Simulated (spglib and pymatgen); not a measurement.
## BaCu(SiO₃)₂: one structure

Space group P4₂/nmc, origin choice 1 (No. 137); a = b = 7.180 Å, c = 11.150 Å, α = β = γ = 90.00°

```
atom  site  symmetry       x       y       z
----  ----  --------  ------  ------  ------
Ba      4d      2mm.  0.0000  0.5000  0.2444
Si      8f       ..2  0.2262  0.2262  0.0000
Cu      4c      2mm.  0.0000  0.0000  0.3780
O       8g       .m.  0.0000  0.2647  0.0027
O      16h         1  0.3086  0.3064  0.1254
```

Primitive lattice vectors (Å):
```
 7.1796   0.0000   0.0000
 0.0000   7.1796   0.0000
 0.0000   0.0000  11.1496
```

Task: Compute the reciprocal basis b1, b2, b3 (a_i·b_j = 2π δ_ij).

Result: rows in 1/Å:
```
0.8751  0.0000  0.0000
0.0000  0.8751  0.0000
0.0000  0.0000  0.5635
```

Zone volume 0.4316 Å⁻³.

Task: How many irreducible k-points remain of a Γ-centred 6×6×4 mesh, with time reversal?

Result: 30 of 144.

The structure is the DFT-relaxed one (GGA, GGA+U or r2SCAN) of Materials Project entry mp-1201761. Worked out with spglib and pymatgen to 0.01 Å.
